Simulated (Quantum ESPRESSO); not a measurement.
## Electric field gradients in Li₇Br₃O₂

```
CELL_PARAMETERS angstrom
     -1.99138     1.99138    10.87491
      1.99138    -1.99138    10.87491
      1.99138     1.99138   -10.87491
ATOMIC_POSITIONS crystal
  Li 0.09328 0.59328 0.50000
  Li 0.90672 0.40672 0.50000
  Li 0.59328 0.09328 0.50000
  Li 0.40672 0.90672 0.50000
  Li 0.18102 0.18102 0.00000
  Li 0.81898 0.81898 0.00000
  Li 0.00000 0.00000 0.00000
  Br 0.50000 0.50000 0.00000
  Br 0.68924 0.68924 0.00000
  Br 0.31076 0.31076 0.00000
  O  0.90779 0.90779 0.00000
  O  0.09221 0.09221 0.00000
```
Geometry: a computed entry of the Materials Project; it was not checked against measured cells. It is Li7Br3O2 in I4/mmm; whether this form has been observed was not checked. Stability against distortions was not tested. Forces on the atoms reach 0.10 eV/Å at this level.

Principal values are ordered |Vxx| ≤ |Vyy| ≤ |Vzz|, η = (Vxx − Vyy)/Vzz, and C_Q = eQVzz/h is given by its size. Cores are frozen. Against all-electron runs on small test molecules, this scheme's |Vzz| missed by +6 % on Li, −5 % on Br.

Quadrupole moments taken as inputs (sizes, barn, from the tables of PySCF and pymatgen): ⁷Li 0.0401, ⁷⁹Br 0.313, ¹⁷O 0.0256.

### Question
What do the calculations give at each independent site (field gradients by PBE PAW (JTH datasets; density from pw.x of a modified build of Quantum ESPRESSO, gradients reconstructed from it by a script), 22.5 Ha, k-mesh 8×8×8 through Γ)?

### Answer
```csv
site,site symmetry,Vzz (10²¹ V/m²),η_Q,∣C_Q∣ (MHz)
"Li1 (atoms 1, 2, 3, 4)",2mm,-0.62,0.01,0.60 (⁷Li)
"Li2 (atoms 5, 6)",4mm,-0.35,0.00,0.34 (⁷Li)
Li3 (atom 7),4/mmm,-0.61,0.00,0.59 (⁷Li)
Br1 (atom 8),4/mmm,0.59,0.00,4.45 (⁷⁹Br)
"Br2 (atoms 9, 10)",4mm,under 0.2,–,under 1.5 (⁷⁹Br)
"O (atoms 11, 12)",4mm,under 0.2,–,under 0.12 (¹⁷O)
```
